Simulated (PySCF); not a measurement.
Gas-phase reaction: 2 (CH3)3Si ⇌ 2 CH3SiH2 + C4H8 (cis-2-butene)

Energies from PySCF, thermal terms from the rigid-rotor harmonic-oscillator model, ideal gas at 1 bar. S°(298 K) at PBE0/def2-TZVP differs from the NASA 1993 table for C4H8 (cis-2-butene) (-6 J/mol/K); whether the harmonic model or the table's entry is off was not settled. † marks an energy on the PBE0/def2-TZVP geometry and frequencies; other levels use their own. CCSD(T) freezes the core. 6-31G* has spherical d functions here. Open shells (unrestricted): (CH3)3Si (multiplicity 2), CH3SiH2 (multiplicity 2); the rest are closed-shell singlets. B3LYP is the form with VWN-RPA correlation. (CH3)3Si, CH3SiH2: computed as isolated molecules; such fragments, hydroxides, amides, oligomers or adducts are transient or little studied in the gas. CCSD(T) isn't extrapolated to the basis-set limit. The harmonic model lacks anharmonicity and excited electronic states, which grow with temperature; levels with a mode under 35 cm⁻¹ are left out. Internal rotation in (CH3)3Si, CH3SiH2, C4H8 (cis-2-butene) is treated as a harmonic vibration of one conformer, which makes the entropy rough.

ΔH° and ΔS° at 298 K: B3LYP/def2-TZVP† 196 kJ, 157 J/K; CCSD(T)/def2-SVP† 176 kJ, 157 J/K; HF/6-31G* 174 kJ, 160 J/K.

With the heat capacities included, give log10 K (1 bar) at 800, 1000, 1200, 1600, 2500 K from B3LYP/def2-TZVP†, CCSD(T)/def2-SVP†, HF/6-31G*.


```json
[
 {"T (K)": "800", "B3LYP/def2-TZVP†": "-5.0", "CCSD(T)/def2-SVP†": "-3.6", "HF/6-31G*": "-3.3"},
 {"T (K)": "1000", "B3LYP/def2-TZVP†": "-2.5", "CCSD(T)/def2-SVP†": "-1.4", "HF/6-31G*": "-1.2"},
 {"T (K)": "1200", "B3LYP/def2-TZVP†": "-0.9", "CCSD(T)/def2-SVP†": "0.0", "HF/6-31G*": "0.2"},
 {"T (K)": "1600", "B3LYP/def2-TZVP†": "1.1", "CCSD(T)/def2-SVP†": "1.8", "HF/6-31G*": "2.0"},
 {"T (K)": "2500", "B3LYP/def2-TZVP†": "3.1", "CCSD(T)/def2-SVP†": "3.6", "HF/6-31G*": "3.8"}
]
```
